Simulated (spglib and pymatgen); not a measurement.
Simulated powder pattern, Cu Kα1, λ = 1.54056 Å (kinematic, ideal powder, no thermal factors, no anomalous dispersion; the 14 strongest lines at most, above 1 %, up to 2θ = 90°):

```json
[
 {"2θ (°)": "25.05", "I/Imax (%)": "100"},
 {"2θ (°)": "27.67", "I/Imax (%)": "23"},
 {"2θ (°)": "31.05", "I/Imax (%)": "70"},
 {"2θ (°)": "31.09", "I/Imax (%)": "41"},
 {"2θ (°)": "34.63", "I/Imax (%)": "24"},
 {"2θ (°)": "37.67", "I/Imax (%)": "27"},
 {"2θ (°)": "38.29", "I/Imax (%)": "26"},
 {"2θ (°)": "40.30", "I/Imax (%)": "85"},
 {"2θ (°)": "40.33", "I/Imax (%)": "49"},
 {"2θ (°)": "43.22", "I/Imax (%)": "32"},
 {"2θ (°)": "46.30", "I/Imax (%)": "36"},
 {"2θ (°)": "51.41", "I/Imax (%)": "23"},
 {"2θ (°)": "61.28", "I/Imax (%)": "20"},
 {"2θ (°)": "68.37", "I/Imax (%)": "15"}
]
```

**Question.** To which candidate does the pattern belong?
(A) EuB4Ru, Pbam (No. 55), a = 6.0389 Å, b = 11.6911 Å, c = 3.5891 Å, α = β = γ = 90.00°
(B) DyB4Ru, Pbam (No. 55), a = 5.9447 Å, b = 11.4986 Å, c = 3.5519 Å, α = β = γ = 90.00°
(C) Dy2(B2Rh3)3, P6/mmm (No. 191), a = b = 5.5650 Å, c = 8.5264 Å, α = β = 90.00°, γ = 120.00°
(D) TaBRu, Pmma (No. 51), a = 10.8224 Å, b = 3.1479 Å, c = 6.3143 Å, α = β = γ = 90.00°

**Answer.** B, DyB4Ru, Pbam (No. 55), a = 5.9447 Å, b = 11.4986 Å, c = 3.5519 Å, α = β = γ = 90.00°

Other candidates: EuB4Ru, DFT-relaxed, Materials Project mp-1191457; Dy2(B2Rh3)3, DFT-relaxed, Materials Project mp-1225361; TaBRu, DFT-relaxed, Materials Project mp-1205358.

The structure is the DFT-relaxed one (GGA, GGA+U or r2SCAN) of Materials Project entry mp-984836. Analysis: spglib and pymatgen, 0.01 Å.
